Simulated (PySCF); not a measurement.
Gas-phase reaction: CH4 + 5 C3H4 (allene) = 4 C4H6 (butadiene)

Energies from PySCF, thermal terms from the rigid-rotor harmonic-oscillator model, ideal gas at 1 bar. The comparison is the NASA 1993 polynomial table, which mixes measured and estimated data. † marks an energy on the PBE0/def2-TZVP geometry and frequencies; other levels use their own. All species are closed-shell singlets.

Levels: a) PBE/def2-SVP; b) PBE/def2-TZVP†; c) BLYP/def2-TZVP†; d) LDA/def2-TZVP†.

Task: Order the levels by the distance of their ΔH°(298 K) from the table for this reaction, closest first.

Result: d (-4 kJ), a (+30 kJ), b (+68 kJ), c (+123 kJ)

The table gives -440 kJ. The order holds for this reaction alone, and for the 1993 entries, some of which have been revised since.
